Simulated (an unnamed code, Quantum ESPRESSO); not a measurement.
# Ir(100) under a row of overlayers, part 3 of 9

Which overlayers raise and which lower the work function of Ir(100), and does electronegativity predict it?

Quantum ESPRESSO 7.5; plane-wave DFT, PBE, GBRV ultrasoft pseudopotentials; geometry by the unnamed code with PAW datasets.

So far. Step 3 (Ground state, clean face): The run needed 35 iterations to bring the estimated error under 1e-07 Ry; the largest force on any atom, held or free, is 1.03 eV/Å. Step 3 (Ground state, clean face): Inside the slab this potential holds the local part of the pseudopotentials, which can be repulsive at the nuclei; only its value in the vacuum has a meaning of its own.

## Step 4: Projections on atomic orbitals, clean face

Projections on atomic orbitals tell which layers and orbitals hold the states near the zero of energy.

Input file clean.pdos.in:

```
&projwfc
  prefix = 'clean.esm'
  outdir = './out'
  filpdos = 'clean.pdos'
  Emin = -13.545
  Emax = -1.545
  DeltaE = 0.1
  ngauss = 0
  degauss = 0.01
/
```

Launch:

```
> OMP_NUM_THREADS=1 mpirun -n 4 projwfc.x -in clean.pdos.in > clean.pdos.out
```

Numbers of over 12 decimals in the logs are rounded to 6 here.

What it wrote:

```text
[banner, memory and clock lines left out]
Program PROJWFC v.7.5 starts

          URL

     ./out/clean.esm.save/

     IMPORTANT: XC functional enforced from input :
     Exchange-correlation= PBE
                           (   1   4   3   4   0   0   0)
     Any further DFT definition will be discarded
     Please, verify this is what you really want

     negative rho (up, down):  1.547E+00 0.000E+00

     Gaussian broadening (read from input): ngauss,degauss=   0    0.010000

     Calling projwave ....
     one sub-group per band group will be used

     linear algebra parallelized on   4 procs

  Problem Sizes
  natomwfc =           60
  nx       =           30
  nbnd     =           46
  nkstot   =           21
  npwx     =         1278
  nkb      =          105

     Atomic states used for projection
     (read from pseudopotential files):

     state #   1: atom   1 (Ir ), wfc  1 (l=1 m= 1)
     state #   2: atom   1 (Ir ), wfc  1 (l=1 m= 2)
     state #   3: atom   1 (Ir ), wfc  1 (l=1 m= 3)
     state #   4: atom   1 (Ir ), wfc  2 (l=2 m= 1)
     state #   5: atom   1 (Ir ), wfc  2 (l=2 m= 2)
     state #   6: atom   1 (Ir ), wfc  2 (l=2 m= 3)
     state #   7: atom   1 (Ir ), wfc  2 (l=2 m= 4)
     state #   8: atom   1 (Ir ), wfc  2 (l=2 m= 5)
     state #   9: atom   1 (Ir ), wfc  3 (l=0 m= 1)
     state #  10: atom   1 (Ir ), wfc  4 (l=1 m= 1)
     state #  11: atom   1 (Ir ), wfc  4 (l=1 m= 2)
     state #  12: atom   1 (Ir ), wfc  4 (l=1 m= 3)
     state #  13: atom   2 (Ir ), wfc  1 (l=1 m= 1)
     state #  14: atom   2 (Ir ), wfc  1 (l=1 m= 2)
     state #  15: atom   2 (Ir ), wfc  1 (l=1 m= 3)
     state #  16: atom   2 (Ir ), wfc  2 (l=2 m= 1)
     state #  17: atom   2 (Ir ), wfc  2 (l=2 m= 2)
     state #  18: atom   2 (Ir ), wfc  2 (l=2 m= 3)
     state #  19: atom   2 (Ir ), wfc  2 (l=2 m= 4)
     state #  20: atom   2 (Ir ), wfc  2 (l=2 m= 5)
     state #  21: atom   2 (Ir ), wfc  3 (l=0 m= 1)
     state #  22: atom   2 (Ir ), wfc  4 (l=1 m= 1)
     state #  23: atom   2 (Ir ), wfc  4 (l=1 m= 2)
     state #  24: atom   2 (Ir ), wfc  4 (l=1 m= 3)
     state #  25: atom   3 (Ir ), wfc  1 (l=1 m= 1)
     state #  26: atom   3 (Ir ), wfc  1 (l=1 m= 2)
     state #  27: atom   3 (Ir ), wfc  1 (l=1 m= 3)
     state #  28: atom   3 (Ir ), wfc  2 (l=2 m= 1)
     state #  29: atom   3 (Ir ), wfc  2 (l=2 m= 2)
     state #  30: atom   3 (Ir ), wfc  2 (l=2 m= 3)
     state #  31: atom   3 (Ir ), wfc  2 (l=2 m= 4)
     state #  32: atom   3 (Ir ), wfc  2 (l=2 m= 5)
     state #  33: atom   3 (Ir ), wfc  3 (l=0 m= 1)
     state #  34: atom   3 (Ir ), wfc  4 (l=1 m= 1)
     state #  35: atom   3 (Ir ), wfc  4 (l=1 m= 2)
     state #  36: atom   3 (Ir ), wfc  4 (l=1 m= 3)
     state #  37: atom   4 (Ir ), wfc  1 (l=1 m= 1)
     state #  38: atom   4 (Ir ), wfc  1 (l=1 m= 2)
     state #  39: atom   4 (Ir ), wfc  1 (l=1 m= 3)
     state #  40: atom   4 (Ir ), wfc  2 (l=2 m= 1)
     state #  41: atom   4 (Ir ), wfc  2 (l=2 m= 2)
     state #  42: atom   4 (Ir ), wfc  2 (l=2 m= 3)
     state #  43: atom   4 (Ir ), wfc  2 (l=2 m= 4)
     state #  44: atom   4 (Ir ), wfc  2 (l=2 m= 5)
     state #  45: atom   4 (Ir ), wfc  3 (l=0 m= 1)
     state #  46: atom   4 (Ir ), wfc  4 (l=1 m= 1)
     state #  47: atom   4 (Ir ), wfc  4 (l=1 m= 2)
     state #  48: atom   4 (Ir ), wfc  4 (l=1 m= 3)
     state #  49: atom   5 (Ir ), wfc  1 (l=1 m= 1)
     state #  50: atom   5 (Ir ), wfc  1 (l=1 m= 2)
     state #  51: atom   5 (Ir ), wfc  1 (l=1 m= 3)
     state #  52: atom   5 (Ir ), wfc  2 (l=2 m= 1)
     state #  53: atom   5 (Ir ), wfc  2 (l=2 m= 2)
     state #  54: atom   5 (Ir ), wfc  2 (l=2 m= 3)
     state #  55: atom   5 (Ir ), wfc  2 (l=2 m= 4)
     state #  56: atom   5 (Ir ), wfc  2 (l=2 m= 5)
     state #  57: atom   5 (Ir ), wfc  3 (l=0 m= 1)
     state #  58: atom   5 (Ir ), wfc  4 (l=1 m= 1)
     state #  59: atom   5 (Ir ), wfc  4 (l=1 m= 2)
     state #  60: atom   5 (Ir ), wfc  4 (l=1 m= 3)

[... projections of each state ...]
Lowdin Charges:

     Atom #   1: total charge =  14.9777, s =  0.4226,
     Atom #   1: total charge =  14.9777, p =  6.8305, pz=  2.1975, px=  2.3165, py=  2.3165,
     Atom #   1: total charge =  14.9777, d =  7.7246, dz2=  1.6615, dxz=  1.5227, dyz=  1.5227, dx2-y2=  1.4926, dxy=  1.5252,
     Atom #   2: total charge =  14.9919, s =  0.3291,
     Atom #   2: total charge =  14.9919, p =  7.0385, pz=  2.3673, px=  2.3356, py=  2.3356,
     Atom #   2: total charge =  14.9919, d =  7.6243, dz2=  1.6433, dxz=  1.4368, dyz=  1.4368, dx2-y2=  1.4935, dxy=  1.6138,
     Atom #   3: total charge =  14.9929, s =  0.3274,
     Atom #   3: total charge =  14.9929, p =  7.0090, pz=  2.3408, px=  2.3341, py=  2.3341,
     Atom #   3: total charge =  14.9929, d =  7.6565, dz2=  1.6158, dxz=  1.4676, dyz=  1.4676, dx2-y2=  1.4469, dxy=  1.6586,
     Atom #   4: total charge =  14.9955, s =  0.3296,
     Atom #   4: total charge =  14.9955, p =  7.0415, pz=  2.3694, px=  2.3361, py=  2.3361,
     Atom #   4: total charge =  14.9955, d =  7.6244, dz2=  1.6396, dxz=  1.4401, dyz=  1.4401, dx2-y2=  1.4904, dxy=  1.6141,
     Atom #   5: total charge =  14.9711, s =  0.4152,
     Atom #   5: total charge =  14.9711, p =  6.8391, pz=  2.2021, px=  2.3185, py=  2.3185,
     Atom #   5: total charge =  14.9711, d =  7.7168, dz2=  1.6769, dxz=  1.5149, dyz=  1.5149, dx2-y2=  1.4973, dxy=  1.5128,
     Spilling Parameter:   0.0009

Note: The following floating-point exceptions are signalling: IEEE_DIVIDE_BY_ZERO IEEE_UNDERFLOW_FLAG IEEE_DENORMAL
Note: The following floating-point exceptions are signalling: IEEE_DIVIDE_BY_ZERO IEEE_UNDERFLOW_FLAG IEEE_DENORMAL
Note: The following floating-point exceptions are signalling: IEEE_DIVIDE_BY_ZERO IEEE_UNDERFLOW_FLAG IEEE_DENORMAL
Note: The following floating-point exceptions are signalling: IEEE_DIVIDE_BY_ZERO IEEE_UNDERFLOW_FLAG IEEE_DENORMAL
```

Read from the output:

| Property | Result |
| --- | --- |
| spilling of the projection | 9.00e-4 |

Projected DOS an atom over height of the atomic layer and energy from the Fermi level. Columns are the atomic layers from the bottom up.

Values in states/eV, 22 rows by 5 columns, each cell a mean:
```
1.34 1.43 1.41 1.44 1.38
1.35 1.34 1.50 1.32 1.29
1.56 1.12 0.93 1.15 1.52
1.55 0.95 0.71 0.85 1.51
1.84 0.97 0.83 0.97 1.72
2.07 0.98 1.27 1.06 1.70
1.71 0.96 1.19 0.95 1.84
1.24 0.71 1.00 0.63 1.16
2.13 1.05 0.95 0.99 1.84
1.41 1.13 0.96 1.18 1.84
1.26 1.41 1.40 1.36 1.23
1.43 1.65 2.14 1.59 1.35
0.90 0.90 1.43 1.06 0.77
1.11 1.34 1.52 1.26 1.02
0.79 1.07 0.82 0.99 0.66
0.83 1.21 0.83 1.23 0.98
0.71 1.48 0.74 1.38 0.79
0.74 1.61 0.96 1.67 0.91
0.56 1.36 1.43 1.49 0.74
0.28 0.92 1.13 0.99 0.38
0.20 0.72 0.94 0.75 0.25
0.10 0.23 0.28 0.24 0.12
```
Columns: height of the atomic layer (Å) from -3.83 to 3.83; rows upwards: energy from the Fermi level (eV) from -8.00 to 1.20.

The atomic orbitals miss 0.1 % of the occupied states; for empty states the projections can miss much more.

## Step 5: Geometry from the unnamed code, O overlayer

Level of this step: plane-wave DFT, PBE, unnamed-code PAW (unnamed code).

System of this step: Ir(100), 5 layers, one monolayer of O on hollow sites. The cell holds 6 atoms: 5 Ir and 1 O. Its edges and angles: a = 2.715 Å, b = 2.715 Å, c = 26.680 Å, α = 90.0°, β = 90.0°, γ = 90.0°. It derives from Ir. Vacuum lies along c.

Input file input.yaml:

```yaml
crystal:
  lattice:
    - [2.7152900398, 0.0, 0.0]
    - [0.0, 2.7152900398, 0.0]
    - [0.0, 0.0, 26.68]
  atoms:
    - { symbol: Ir, position: [0.0, 0.0, 0.3110944528] }
    - { symbol: Ir, position: [0.5, 0.5, 0.3830584708] }
    - { symbol: Ir, position: [0.0, 0.0, 0.4550224888] }
    - { symbol: Ir, position: [0.5, 0.5, 0.5269865067] }
    - { symbol: Ir, position: [0.0, 0.0, 0.5989505247] }
    - { symbol: O, position: [0.5, 0.5, 0.6279470696] }
kpoints:
  mp_grid: { grid: [10, 10, 1] }
hamiltonian:
  xc: pbe
scf:
  occupations: { method: fermi_dirac, width: 0.1 }
  convergence: { dr2_threshold: 1.0e-08 }
efield:
  axis: 3
  dipole_correction: true
  ramp_position: 0.97
  ramp_width: 0.04
relax:
  f_tol: 0.01
  constraints: [{ sites: [0, 1, 2] }]
output:
  write_potential: true
  write_density: true
  volumetric_format: npy
```

Launch:

```
> dft run input.yaml --threads 4 --pin off --max-ram 8192MiB --backend cpu --events-out ev --progress --plain --runs-dir out
```

What it wrote:

```text
[...]
Crystal: 6 atoms, lattice volume = 196.706 Å³
Basis set: ecut = 420 eV, 3917 PW (Γ), exchange–correlation on 40×40×360 points (8 copies of the dense FFT grid, shifted against one another)
Bands: 55, of which v1, the nominal top of the filled ones, is band 46 counted from 1 (45 counted from 0)
Symmetry: 8 space group operations
[...]
atoms:
    - { symbol: Ir, position: [0.0, 0.0, 0.3110944528] }
    - { symbol: Ir, position: [0.500000, 0.500000, 0.3830584708] }
    - { symbol: Ir, position: [0.0, 0.0, 0.455022] }
    - { symbol: Ir, position: [0.500000, 0.500000, 0.529873] }
    - { symbol: Ir, position: [3.79873843408173e-18, 0, 0.600940] }
    - { symbol: O, position: [0.500000, 0.500000, 0.645017] }
[key lines of the parts left out:]
SCF converged after 7 iterations
Free energy (F): -60239.521254 eV
Fermi energy:    5.789080 eV
Dipole field:    D = -0.048232 V/Å  (p = -0.052431 e·Å, saw-weighted, corrected)
Work function:   Φ+ = 6.8450 eV   Φ− = 5.5582 eV
```

Wall time 35 s (4 threads); peak memory 0.63 GiB.

Relaxation path:

```csv
step,energy less that of the first step (eV),largest force component (eV/Å)
1,0.0000,4.0582
2,-0.6115,2.1126
3,-0.8714,1.1734
4,-0.9180,0.3120
5,-0.9222,0.0576
6,-0.9223,0.0096
```

The atoms that moved most (Å):

```
atom     dx     dy     dz  length
  O6  0.000  0.000  0.455   0.455
 Ir4  0.000  0.000  0.077   0.077
 Ir5  0.000  0.000  0.053   0.053
```

Final coordinates:

```xyz
6
Lattice="2.7153 0.0000 0.0000 0.0000 2.7153 0.0000 0.0000 0.0000 26.6800" Properties=species:S:1:pos:R:3
Ir    0.0000    0.0000    8.3000
Ir    1.3576    1.3576   10.2200
Ir    0.0000    0.0000   12.1400
Ir    1.3576    1.3576   14.1370
Ir    0.0000    0.0000   16.0331
O     1.3576    1.3576   17.2090
```

The relaxation lowers the energy by 154 meV an atom. Held were the atoms numbered 1, 2 and 3; the forces quoted are those on the free ones.

Numbers from this step:

* free energy: -60239.5213 eV
* energy at zero smearing: -60239.4249 eV
* smearing term TS: 0.1927 eV
* Fermi energy: 5.789 eV
* work function of the upper face: 6.845 eV
* work function of the lower face: 5.558 eV
* dipole along the normal: -0.05243 e·Å

[end of part 3 of 9]

[Logs are printed without paths, hosts, clocks, repeated set-up lines and the standing remarks that a program may print on its own settings, such as how far it seeks lower states.]

[Hosts, paths, dates, database ids (printed as entryN), source tags and the programs' standing remarks are cut or masked in the printed files.]

[Maps of the electrostatic potential energy from the unnamed code leave out the sawtooth potential of an applied field or a dipole correction, so their vacuum need not be flat; planar profiles and work functions include it.]
